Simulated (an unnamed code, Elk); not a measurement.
# CdS3: X-ray structure factors from the self-consistent density

The structure of CdS3 used here is made up (a known structure type with other elements) and was relaxed beforehand with PBEsol. The aim is the Fourier transform of its all-electron density, F(hkl), set beside the sum over free spherical atoms that refinements use.

Method: DFT, PBE, all-electron APW+lo, Dirac cores, scalar-relativistic bands, static density, no spin, in Elk 11.2.3 (patched build).

The structure was built from a prototype and need not be the compound's stable phase.

### Step 1. Starting point

The structure is orthorhombic, space group Pmm2 (No. 25). Conventional cell: a = 4.257 Å, b = 4.775 Å, c = 3.770 Å, α = 90.00°, β = 90.00°, γ = 90.00°. Nearest to Cd lie 6 S at 2.62 to 3.09 Å. Nearest to S lie 2 S at 2.41 Å and 4 Cd at 2.62 to 3.09 Å. S has 2 S at 2.26 Å and 2 Cd at 2.64 Å nearest. Nearest to S lie 4 S at 2.26 to 2.41 Å. Farther neighbours and most contacts between anions are not listed.

Structure file:

```cif
data_structure
_symmetry_space_group_name_H-M 'P 1'
_symmetry_Int_Tables_number 1
_cell_length_a 4.2568
_cell_length_b 4.7747
_cell_length_c 3.7702
_cell_angle_alpha 90.000
_cell_angle_beta 90.000
_cell_angle_gamma 90.000
_cell_volume 76.63
loop_
_atom_site_label
_atom_site_type_symbol
_atom_site_fract_x
_atom_site_fract_y
_atom_site_fract_z
_atom_site_occupancy
Cd1 Cd 0.00000 0.50000 0.06436 1
S2 S 0.50000 0.50000 0.65827 1
S3 S 0.00000 0.00000 0.36601 1
S4 S 0.50000 0.00000 0.56776 1
```

### Step 2. Ground state and structure factors

An all-electron density is needed, since X-rays see the cores too. Task 0 finds the density and task 195 Fourier-transforms it; tshift is off so that phases refer to the origin typed.

Contents of elk.in:

```
tasks
  0
  195

xctype
  20

spinpol
  .false.

rgkmax
  7.0

gmaxvr
  14.0

lmaxo
  7

lmaxapw
  8

swidth
  0.002

tshift
  .false.

ramdisk
  .false.

hmaxvr
  5.5

maxscl
  120

epspot
  1e-06

sppath
  './'

avec
  8.04418263827 -0.00000000000 -0.00000000000
  -0.00000000000 9.02288259681 -0.00000000000
  -0.00000000000 -0.00000000000 7.12455735257

atoms
  2
  'Cd.in'
  1
  -0.0000000000 0.5000000000 0.0643611072   0.000000 0.000000 0.000000
  'S.in'
  3
  0.5000000000 0.5000000000 0.6582697524   0.000000 0.000000 0.000000
  0.0000000000 0.0000000000 0.3660135281   0.000000 0.000000 0.000000
  0.5000000000 0.0000000000 0.5677556123   0.000000 0.000000 0.000000

ngridk
  5 5 6
```

Launch:

```bash
$ OMP_NUM_THREADS=4 elk
```

Numbers of over 12 decimals in the logs are rounded to 6 here.

The program printed:

```text
┌─────────────────────────┐
│ Elk code version 11.2.3 │
└─────────────────────────┘

All units are atomic (Hartree, Bohr, etc.)

┌─────────────────────────────────────────────────┐
│ Ground-state run starting from atomic densities │
└─────────────────────────────────────────────────┘

Lattice vectors :
   8.044182638      -0.000000000      -0.000000000
  -0.000000000       9.022882597      -0.000000000
  -0.000000000      -0.000000000       7.124557353

Reciprocal lattice vectors :
  0.7810843674       0.000000000       0.000000000
   0.000000000      0.6963611950       0.000000000
   0.000000000       0.000000000      0.8819053586

Unit cell volume      :    517.1125951
Brillouin zone volume :   0.4796831789

Muffin-tin inner radius fraction :   0.1000000000E-01

Nuclei treated as point charges

Species : 1 (Cd)
 parameters loaded from : Cd.in
 name : cadmium
 nuclear charge    :   -48.00000000
 electronic charge :    48.00000000
 atomic mass :    204912.7176
 muffin-tin radius :    2.600000000
 number of radial points in muffin-tin :   1193
 inner part over the whole radius :   0.9972693929E-02
 number on inner part of muffin-tin    :    850
 approximate nuclear radius :   0.8708852602E-04
 number of mesh points to nuclear radius :    426
 atomic positions (lattice), magnetic fields (Cartesian) :
  1 :   0.00000000  0.50000000  0.06436111    0.00000000  0.00000000  0.00000000

Species : 2 (S)
 parameters loaded from : S.in
 name : sulphur
 nuclear charge    :   -16.00000000
 electronic charge :    16.00000000
 atomic mass :    58450.91931
 muffin-tin radius :    2.110598050
 number of radial points in muffin-tin :    793
 inner part over the whole radius :   0.9824088455E-02
 number on inner part of muffin-tin    :    553
 approximate nuclear radius :   0.6195814986E-04
 number of mesh points to nuclear radius :    251
 atomic positions (lattice), magnetic fields (Cartesian) :
  1 :   0.50000000  0.50000000  0.65826975    0.00000000  0.00000000  0.00000000
  2 :   0.00000000  0.00000000  0.36601353    0.00000000  0.00000000  0.00000000
  3 :   0.50000000  0.00000000  0.56775561    0.00000000  0.00000000  0.00000000

Total number of atoms per unit cell :    4
Total muffin-tin volume :    191.7702004
 ratio of muffin-tin to unit cell volume :   0.3708480557

Spin treatment :
 spin-unpolarised

Number of Bravais lattice symmetries :    8
Number of crystal symmetries         :    4
Crystal has no inversion symmetry
Complex Hermitian eigensolver will be used

k-point grid :      5     5     6
k-point offset :    0.000000000       0.000000000       0.000000000
k-point set is reduced with full crystal symmetry group
Total number of k-points :       54

Muffin-tin radius times maximum |G+k| :    7.000000000
 using average radius
Maximum |G+k| for APW functions       :    3.134868485
Maximum (1/2)|G+k|²                   :    4.913700210
Maximum |G| for potential and density :    14.00000000
Constant for pseudocharge density :    9
 order of it for each species :   16  16
 order of it for pair densities of each species (exact exchange by exxq0 0: 17) :   13   8
Radial integration step length :    1

G-vector grid sizes :     36    42    32
Number of G-vectors :    23889

Maximum angular momentum used for
 APW functions            :    8
 outer part of muffin-tin :    7
 inner part of muffin-tin :    2

Total nuclear charge    :   -96.00000000
Total core charge       :    60.00000000
Total valence charge    :    36.00000000
Total excess charge     :    0.000000000
Total electronic charge :    96.00000000

Effective Wigner radius, rₛ :    1.087447814

Number of empty states         :     16
Total number of valence states :     35
Total number of core states    :     60

Third-order local-orbitals added for an l without core states : T
Total number of local-orbitals :     32

Exchange-correlation functional :     20     0     0
 Perdew-Burke-Ernzerhof, Phys. Rev. Lett. 77, 3865 (1996)
 gradient requirement :    1
[...]
correlation                 :     -4.494776
 electron entropic           :    -0.49599219795613E-03
 total energy                :     -6795.3453309264

Density of states at Fermi energy :    32.87148289
 (states/Hartree/unit cell)

Estimated indirect band gap :   0.3204385674E-02
 from k-point 6 to k-point 3
Estimated direct band gap   :   0.1471557740E-01
 at k-point 9

Charges :
 core                        :    60.00000000
 valence                     :    36.00000000
 interstitial                :    6.814398980
 muffin-tins (core leakage)
  species : 1 (Cd)
   atom 1                    :    46.35623297     (  0.2522233744E-03)
  species : 2 (S)
   atom 1                    :    14.23927455     (  0.1251095628E-03)
[...]
total in muffin-tins        :    89.18560102
 total calculated charge     :    95.99957350
 total charge                :    96.00000000
 error                       :   0.4265045106E-03

RMS change in Kohn-Sham potential (target) :   0.3729769150     (  0.1000000000E-05)
Absolute change in total energy (target)   :   0.7492535851     (  0.1000000000E-03)

[... loops 3 to 14 left out ...]

┌──────────────────┐
│ Loop number : 15 │
└──────────────────┘

Energies :
 Fermi                       :     0.229768
 sum of occupied eigenvalues :     -4027.8217610896
 electron kinetic            :      7070.0382689362
 core electron kinetic       :      6844.5364020095
 Coulomb                     :     -13631.937631088
 Coulomb potential           :     -10796.471190069
 nuclear-nuclear             :     -751.48007915713
 electron-nuclear            :     -14979.493966156
 Hartree                     :      2099.0364142246
 Madelung                    :     -8233.7020360537
 xc potential                :     -301.38883995683
 exchange                    :     -227.20383413647
 correlation                 :     -4.497914
 electron entropic           :    -0.95102410067175E-03
 total energy                :     -6793.6020615248

Density of states at Fermi energy :    72.85577503
 (states/Hartree/unit cell)

Estimated indirect band gap :   0.2015343401E-02
 from k-point 48 to k-point 35
Estimated direct band gap   :   0.8184112977E-02
 at k-point 9

Charges :
 core                        :    60.00000000
 valence                     :    36.00000000
 interstitial                :    6.812885704
 muffin-tins (core leakage)
  species : 1 (Cd)
[...]
species : 2 (S)
[...]
total in muffin-tins        :    89.18711430
 total calculated charge     :    95.99956857
 total charge                :    96.00000000
 error                       :   0.4314333940E-03

RMS change in Kohn-Sham potential (target) :   0.1138828364E-06 (  0.1000000000E-05)
Absolute change in total energy (target)   :   0.3720238419E-04 (  0.1000000000E-03)

Convergence targets achieved

┌──────────────────┐
│ Loop number : 16 │
└──────────────────┘

Energies :
 Fermi                       :     0.229769
 sum of occupied eigenvalues :     -4027.8217509591
 electron kinetic            :      7070.0382798874
 core electron kinetic       :      6844.5364090640
 Coulomb                     :     -13631.937632309
 Coulomb potential           :     -10796.471189352
 nuclear-nuclear             :     -751.48007915713
 electron-nuclear            :     -14979.493968662
 Hartree                     :      2099.0364155104
 Madelung                    :     -8233.7020376326
 xc potential                :     -301.38884149458
 exchange                    :     -227.20383419529
 correlation                 :     -4.497914
 electron entropic           :    -0.95102352763561E-03
 total energy                :     -6793.6020518597

Density of states at Fermi energy :    72.85572133
 (states/Hartree/unit cell)

Estimated indirect band gap :   0.2015349702E-02
 from k-point 48 to k-point 35
Estimated direct band gap   :   0.8184109310E-02
 at k-point 9

Charges :
 core                        :    60.00000000
 valence                     :    36.00000000
 interstitial                :    6.812885397
 muffin-tins (core leakage)
  species : 1 (Cd)
[...]
species : 2 (S)
   atom 1                    :    14.18456195     (  0.1256787119E-03)
   atom 2                    :    14.23975046     (  0.1265268845E-03)
   atom 3                    :    14.19360438     (  0.1253840345E-03)
 total in muffin-tins        :    89.18711460
 total calculated charge     :    95.99956857
 total charge                :    96.00000000
 error                       :   0.4314332404E-03

┌──────────────────────────────┐
│ Self-consistent loop stopped │
└──────────────────────────────┘

Warning : core states of species 1 leak from the muffin-tin :   0.2424617364E-03

Warning : core states of species 2 leak from the muffin-tin :   0.1265268845E-03

Wrote STATE.OUT
```

Run time: 32 s. Hardware: 4 threads of Arm Neoverse V1, shared host; peak memory 0.16 GiB.

SFACRHO.OUT:

```text

h k l indices transformed by vhmat matrix:
   1.000000000       0.000000000       0.000000000    
   0.000000000       1.000000000       0.000000000    
   0.000000000       0.000000000       1.000000000    

      h      k      l  multipl.   |H|            Re(F)            Im(F)           |F|

      0      0      0      1   0.0000000       95.999999      0.11861625E-15   95.999999    
      0     -1      0      2  0.69636119      -30.369337     -0.54785688E-13   30.369337    
      1      0      0      2  0.78108437       30.063596      0.22968364E-13   30.063596    
      0      0     -1      1  0.88190536       11.403813      -10.212915       15.308513    
      0      0      1      1  0.88190536       11.403813       10.212915       15.308513    
     -1      1      0      4   1.0464281      -28.847247      0.27836098E-13   28.847247    
      0      1      1      2   1.1236886      -49.828532      -1.8008475       49.861064    
      0      1     -1      2   1.1236886      -49.828532       1.8008475       49.861064    
     -1      0      1      2   1.1780704       46.211502       39.429763       60.747091    
      1      0     -1      2   1.1780704       46.211502      -39.429763       60.747091    
      1      1      1      4   1.3684914      -38.730535      -11.631529       40.439421    
      1     -1     -1      4   1.3684914      -38.730535       11.631529       40.439421    
      0     -2      0      2   1.3927224       71.221678      0.98433539E-13   71.221678    
     -2      0      0      2   1.5621687       67.844541      0.40543966E-13   67.844541    
     -1      2      0      4   1.5967994       26.161051     -0.73513248E-13   26.161051    
      0     -2      1      2   1.6484637       11.972477       8.9600380       14.954012    
      0      2     -1      2   1.6484637       11.972477      -8.9600380       14.954012    
      2      1      0      4   1.7103479      -25.517692      0.37588019E-13   25.517692
```

Elk indexes on the primitive cell of elk.in and gives |H| = 4π sin θ/λ in inverse bohr. Below, one row stands for each form hkl of the conventional cell (m members, Friedel mates merged), F is for one primitive cell and the density is static (no thermal factor). Free-atom factors are Waasmaier and Kirfel's, and R is Σm||F|−|F'||/Σm|F|.

```tsv
hkl	m	sin θ/λ (Å⁻¹)	abs F, DFT	neutral atoms	diff.	abs of complex diff.
010	2	0.105	30.369	30.508	-0.139	0.139
100	2	0.117	30.064	30.200	-0.136	0.136
001	2	0.133	15.308	15.491	-0.183	0.210
110	4	0.157	28.847	29.134	-0.286	0.286
011	4	0.169	49.861	49.915	-0.054	0.204
101	4	0.177	60.747	60.767	-0.020	0.155
111	8	0.206	40.439	40.483	-0.043	0.052
020	2	0.209	71.222	70.956	+0.266	0.266
200	2	0.235	67.844	67.627	+0.218	0.218
120	4	0.240	26.161	26.435	-0.273	0.273
021	4	0.248	14.954	15.147	-0.193	0.228
210	4	0.257	25.518	25.812	-0.294	0.294
002	2	0.265	40.771	40.908	-0.138	0.165
201	4	0.270	14.879	14.802	+0.078	0.182
121	8	0.274	50.963	51.028	-0.065	0.103
012	4	0.285	38.211	38.269	-0.058	0.066
211	8	0.289	40.662	40.667	-0.004	0.080
102	4	0.290	19.952	19.959	-0.007	0.170
112	8	0.308	45.364	45.487	-0.123	0.130
030	2	0.314	23.853	23.680	+0.173	0.173
220	4	0.315	58.886	58.951	-0.065	0.065
130	4	0.335	22.943	22.890	+0.053	0.053
```

### Step 3. The highest occupied states alone

An energy window below the Fermi level keeps the highest occupied states, to see at which angles they scatter; shallow core shells can lie inside it and anion s states outside. No new self-consistency is needed.

Changes to elk.in since step 2:

```diff
@@ -1,3 +1,2 @@
 tasks
-  0
   195
@@ -40,2 +39,5 @@
 
+wsfac
+  -0.321470 0.529770
+
 sppath
```

Launch:

```bash
$ OMP_NUM_THREADS=4 elk
```

The program printed:

```text
┌─────────────────────────────────┐
│ Elk code version 11.2.3 started │
└─────────────────────────────────┘

Info(readinput): the functional depends on the density's gradient
 muffin-tin radial points multiplied by    2.00000
 (not where nrmtscf is given)

┌────────────────────┐
│ Current task : 195 │
└────────────────────┘
Info(checkmt): changed muffin-tin radius of species 2 (S) from   2.2000 to   2.1106

Info(sfacrho): density structure factors written to SFACRHO.OUT

 Energy window :  -0.3214700000      0.5297700000

┌──────────────────┐
│ Elk code stopped │
└──────────────────┘
```

It took 7.5 s on 4 threads; peak memory 0.16 GiB; 10 s of CPU time.

States within 15 eV below the Fermi level hold 28.27 electrons; any levels below the window count with the cores, and a count that is not whole means the window cuts a band. Their amplitudes can exceed the total, where window and core parts have opposite phase:

```tsv
hkl	sin θ/λ (Å⁻¹)	abs F, window	abs F, all
010	0.105	5.833	30.369
100	0.117	5.414	30.064
001	0.133	2.003	15.308
110	0.157	4.273	28.847
011	0.169	8.255	49.861
101	0.177	9.990	60.747
111	0.206	5.915	40.439
020	0.209	9.754	71.222
200	0.235	7.719	67.844
120	0.240	3.352	26.161
```

[end of part 1 of 2]

[Logs are printed without paths, hosts, clocks, repeated set-up lines and the standing remarks that a program may print on its own settings, such as how far it seeks lower states.]

[Hosts, paths, dates, database ids (printed as entryN), source tags and the programs' standing remarks are cut or masked in the printed files.]
